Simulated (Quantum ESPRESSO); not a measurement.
# Quadrupole interaction in Cs2YInF6

```yaml
crystal:
  lattice:
    - [0.00000, 4.87662, 4.87662]
    - [4.87662, 0.00000, 4.87662]
    - [4.87662, 4.87662, 0.00000]
  atoms:
    - { symbol: Cs, position: [0.75000, 0.75000, 0.75000] }
    - { symbol: Cs, position: [0.25000, 0.25000, 0.25000] }
    - { symbol: Y, position: [0.00000, 0.00000, 0.00000] }
    - { symbol: In, position: [0.50000, 0.50000, 0.50000] }
    - { symbol: F, position: [0.77484, 0.22516, 0.22516] }
    - { symbol: F, position: [0.22516, 0.77484, 0.77484] }
    - { symbol: F, position: [0.22516, 0.77484, 0.22516] }
    - { symbol: F, position: [0.77484, 0.22516, 0.77484] }
    - { symbol: F, position: [0.22516, 0.22516, 0.77484] }
    - { symbol: F, position: [0.77484, 0.77484, 0.22516] }
```
The cell comes from the Materials Project (a computed structure). It is Cs2YInF6 in Fm-3m; whether this form has been observed was not checked. Stability against distortions was not tested. Forces on the atoms reach 0.14 eV/Å at this level. The run has no spin polarisation.

Convention: |Vzz| is the largest principal value, η_Q = (Vxx − Vyy)/Vzz, |C_Q| = |eQVzz/h|. Cores are frozen. Against all-electron runs on small test molecules, this scheme's |Vzz| missed by −6 to +4 % (−29 % in KF) on F. Static lattice: thermal averaging is not included.

Quadrupole moments taken as inputs (sizes, barn, from the tables of PySCF and pymatgen): ¹³³Cs 0.00343, ¹¹⁵In 0.77.

Question: What do the calculations give at each independent site (field gradients by the PAW reconstruction of the field gradient on a scalar-relativistic PBE ground state (a modified build of Quantum ESPRESSO, JTH datasets), 22.5 Ha, k-mesh 4×4×4 through Γ)?

Answer: 
| site | site symmetry | Vzz (a.u.) | η_Q | ∣C_Q∣ (MHz) |
|---|---|---|---|---|
| Cs (atoms 1, 2) | -43m | 0 | – | 0 (¹³³Cs) |
| Y (atom 3) | m-3m | 0 | – | – |
| In (atom 4) | m-3m | 0 | – | 0 (¹¹⁵In) |
| F (atoms 5, 6, 7, 8, 9, 10) | 4mm | 0.171 | 0.00 | – |
